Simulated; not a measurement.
System: O vacancy in amorphous Al32O48 (a melt-quenched model of 80 atoms) (neutral cell). The step: a nearby O atom hops onto the vacant site; the atom moves 1.91 Å along (0.19, -0.04, -0.03) of the unit cell; the moving atom starts with neighbours Al at 1.77, Al at 1.84, Al at 1.91 Å and ends with Al at 1.79, Al at 1.84, Al at 1.87 Å. A PBE band (plane-wave PAW, the Γ point alone, 80 host sites, 57 SCF runs with any check of the saddle's order, static, no finite-size correction) gives a forward barrier of 1.21 eV. The saddle point's order was not checked. The charge state is imposed; whether it is stable for some Fermi level was not computed. Forms of the defect that were not tried may lie lower. The start lies 0.97 eV above the lowest site run (PBE). The order of the sites in energy changes with the mesh.

Single points at the band's start and saddle point can refine it. Rough cost of one point, in units of the band's mean SCF on the same machine:

```json
[
 {"Level": "PBE, a 2×2×2 k-point mesh shifted by half a step", "Cost of one point": "about 8"},
 {"Level": "r2SCAN at 500 eV, the Γ point alone", "Cost of one point": "about 3"}
]
```

Problem. Which of these move the barrier by more than 0.1 eV, and how far does each move it?

Solution. PBE, a 2×2×2 k-point mesh shifted by half a step: +0.59 eV; r2SCAN at 500 eV, the Γ point alone: +0.36 eV. Each functional is compared with PBE at the same k-points.

The program is an electronic-structure code.
